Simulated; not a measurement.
# BaHF: complex band structure, part 2 of 2

Aim: relax a made-up compound, BaHF, and see how good a tunnel barrier it would be. It is built by putting Ba for Ca, F for Cl in the CaHCl structure of space group P4/nmm, with the volume rescaled by atomic radii. The parent structure comes from the Materials Project.

PBE DFT, plane waves, PAW files (the session's first sound run).

So far, gap on path (eV): step 3 (band edges, PBE) 3.29; step 5 (PBEsol) 3.13.

The structure was built from a prototype and need not be the compound's stable phase.

## (6) Complex bands at another level

This step: PBEsol DFT, plane waves, PAW files; complex bands by layer matching along the plane's normal.

The complex bands at that level, over its own gap, at (0, 0) and (0, -0.5).

Input file input.yaml:

```yaml
crystal:
  lattice:
    - [3.963711893, 0.0, 0.0]
    - [0.0, 6.849781761, 0.0]
    - [0.0, 0.0, 3.963711893]
  atoms:
    - { symbol: Ba, position: [0.5, 0.7568670498, 0.0] }
    - { symbol: Ba, position: [0.0, 0.2431329502, 0.5] }
    - { symbol: H, position: [0.5, 0.0, 0.5] }
    - { symbol: H, position: [0.0, 0.0, 0.0] }
    - { symbol: F, position: [0.0, 0.6375585949, 0.5] }
    - { symbol: F, position: [0.5, 0.3624414051, 0.0] }
kpoints:
  mp_grid: { grid: [6, 4, 6] }
scf:
  occupations: { method: fixed }
hamiltonian:
  xc: pbesol
output:
  eigenvalues: true
  transmission:
    leads: [[0, 0]]
    kpoints: [[0.0, 0.0], [0.0, -0.5]]
    e_range: [-1.0, 4.13]
    de: 0.09
```

Run with:

```sh
$ dft run input.yaml --threads 2 --pin off --max-ram 4096MiB --backend cpu --events-out ev --progress --plain --runs-dir out
```

Run time: 43 s. Hardware: 2 threads of Arm Neoverse V2, shared host; peak memory 0.67 GiB; 70 s of CPU time.

This step gave:

```
level to which the leads are filled                       : 1.574 eV from the Fermi level
decay constant at the filling level, zone centre          : 0.4175 Å⁻¹
decay constant at the filling level, slowest listed point : 0.4176 Å⁻¹
```

K parallel (0, 0); values up to 1.5 1/Å, a degenerate pair printed once or twice; energies at which all values exceed this have no row. The Im kz of the slowest decaying states by energy, zero at the highest filled level on the SCF mesh:

| energy (eV) | decay 1 (Å⁻¹) | decay 2 (Å⁻¹) | decay 3 (Å⁻¹) | decay 4 (Å⁻¹) |
| --- | --- | --- | --- | --- |
| -1.0000 | 0.457 | 0.530 | 0.722 | 0.737 |
| -0.7300 | 0.419 | 0.488 | 0.718 | 0.725 |
| -0.4600 | 0.366 | 0.499 | 0.711 | 0.712 |
| -0.2800 | 0.310 | 0.517 | 0.700 | 0.707 |
| -0.0100 | 0.118 | 0.542 | 0.682 | 0.697 |
| 0.2600 | 0.290 | 0.562 | 0.662 | 0.684 |
| 0.5300 | 0.347 | 0.577 | 0.639 | 0.669 |
| 0.7100 | 0.370 | 0.585 | 0.623 | 0.657 |
| 0.9800 | 0.393 | 0.594 | 0.597 | 0.635 |
| 1.2500 | 0.408 | 0.569 | 0.600 | 0.610 |
| 1.5200 | 0.416 | 0.540 | 0.581 | 0.602 |
| 1.7900 | 0.419 | 0.508 | 0.547 | 0.601 |
| 1.9700 | 0.419 | 0.486 | 0.522 | 0.599 |
| 2.2400 | 0.414 | 0.450 | 0.480 | 0.593 |
| 2.5100 | 0.404 | 0.411 | 0.433 | 0.584 |
| 2.7800 | 0.368 | 0.382 | 0.388 | 0.571 |
| 2.9600 | 0.335 | 0.344 | 0.372 | 0.561 |
| 3.2300 | 0.277 | 0.278 | 0.341 | 0.542 |
| 3.5000 | 0.190 | 0.200 | 0.297 | 0.518 |
| 3.7700 | 0.229 | 0.488 | 0.721 | 0.872 |
| 4.0400 | 0.0532 | 0.451 | 0.684 | 0.843 |

K parallel (0, -0.5); values up to 1.5 1/Å, a degenerate pair printed once or twice; energies at which all values exceed this have no row. Table of Im kz of the slowest decaying states by energy, zero at the highest filled level on the SCF mesh:

| energy (eV) | decay 1 (Å⁻¹) | decay 2 (Å⁻¹) | decay 3 (Å⁻¹) | decay 4 (Å⁻¹) |
| --- | --- | --- | --- | --- |
| -1.00 | 0.323 | 0.444 | 0.571 | 0.689 |
| -0.73 | 0.418 | 0.500 | 0.677 | 0.714 |
| -0.46 | 0.378 | 0.433 | 0.663 | 0.707 |
| -0.19 | 0.306 | 0.517 | 0.645 | 0.698 |
| -0.01 | 0.104 | 0.558 | 0.631 | 0.691 |
| 0.26 | 0.300 | 0.603 | 0.607 | 0.676 |
| 0.53 | 0.364 | 0.580 | 0.636 | 0.658 |
| 0.80 | 0.401 | 0.551 | 0.635 | 0.662 |
| 1.07 | 0.426 | 0.519 | 0.607 | 0.682 |
| 1.34 | 0.444 | 0.485 | 0.573 | 0.697 |
| 1.52 | 0.455 | 0.462 | 0.546 | 0.705 |
| 1.79 | 0.423 | 0.468 | 0.501 | 0.712 |
| 2.06 | 0.381 | 0.451 | 0.477 | 0.715 |
| 2.33 | 0.332 | 0.399 | 0.481 | 0.714 |
| 2.60 | 0.275 | 0.346 | 0.478 | 0.709 |
| 2.87 | 0.198 | 0.288 | 0.469 | 0.701 |
| 3.14 | 0.0337 | 0.220 | 0.453 | 0.690 |
| 3.32 | 0.162 | 0.438 | 0.681 | 0.691 |
| 3.59 | 0.407 | 0.655 | 0.665 | 0.778 |
| 3.86 | 0.363 | 0.618 | 0.646 | 0.744 |
| 4.13 | 0.298 | 0.577 | 0.624 | 0.706 |

At the listed wavevectors the last open channel is at -0.01 eV and the next at +3.23 eV on the grid. At +1.61 eV, the grid energy nearest the filling level (the middle of the gap on the SCF mesh), the slowest state at the listed wavevectors decays with κ = 0.418 Å⁻¹, its amplitude falling by e over 2.4 Å; the first such run, plane (100), gave 0.429 Å⁻¹ over as many of its listed wavevectors.

## (7) The same cell, other settings

This step: PBE DFT, plane waves, PAW files; complex bands by layer matching along the plane's normal; changed: hamiltonian.pseudopotentials = {"kind": "paw", "source": "jth"}.

This run repeats an earlier one, its twin (the complex run, plane (100)), with two settings changed (hamiltonian.pseudopotentials.kind, hamiltonian.pseudopotentials.source; files written aside). It is meant to test how much rests on the atomic datasets. Where the input is shown as a difference, that is against the step before, not the twin.

input.yaml: that of step 6 with these lines changed.

```diff
@@ -17,3 +17,4 @@
 hamiltonian:
-  xc: pbesol
+  xc: pbe
+  pseudopotentials: { kind: paw, source: jth }
 output:
@@ -22,4 +23,4 @@
     leads: [[0, 0]]
-    kpoints: [[0.0, 0.0], [0.0, -0.5]]
-    e_range: [-1.0, 4.13]
+    kpoints: [[0.0, 0.0], [0.0, -0.5], [-0.1042, -0.5]]
+    e_range: [-1.0, 4.29]
     de: 0.09
```

It took 0.22 s on 2 threads; peak memory 0.19 GiB.

The run ended with an error.

The program's message: “Error: memory limit exceeded: the `transmission` phase of `transmission` needs 5.94 GiB against the run's memory maximum of 4.00 GiB; largest carriers: transmission 5.56 GiB, unmodelled-tail allowance …”

## (8) Outcome

```
band gap                                         : 3.29 eV
least decay constant at mid-gap, normal to (100) : 0.429 Å⁻¹
least decay constant, PBEsol                     : 0.418 Å⁻¹
```

**Reading.** With PBE, the slowest decay at the wavevectors tried is κ = 0.429 Å⁻¹, normal to (100). Through such a film the transmission near mid-gap falls as exp(−2κd), a factor of ten every 2.7 Å. A free electron under a barrier of half the gap would need a mass of 0.43 mₑ to decay at this rate. With PBEsol the gap goes from 3.29 to 3.13 eV and the decay constant, over the first 2 listed wavevectors, from 0.429 to 0.418 Å⁻¹. The compound is made up by substitution; its stability against other phases and against distortions of the cell's symmetry was not tested. A semilocal functional narrows gaps, so real decay constants are likely larger.

[Logs are printed without paths, hosts, clocks, repeated set-up lines and the standing remarks that a program may print on its own settings, such as how far it seeks lower states.]

[Hosts, paths, dates, database ids (printed as entryN), source tags and the programs' standing remarks are cut or masked in the printed files.]

[New means built here by substitution; the compound itself may be known and measured.]
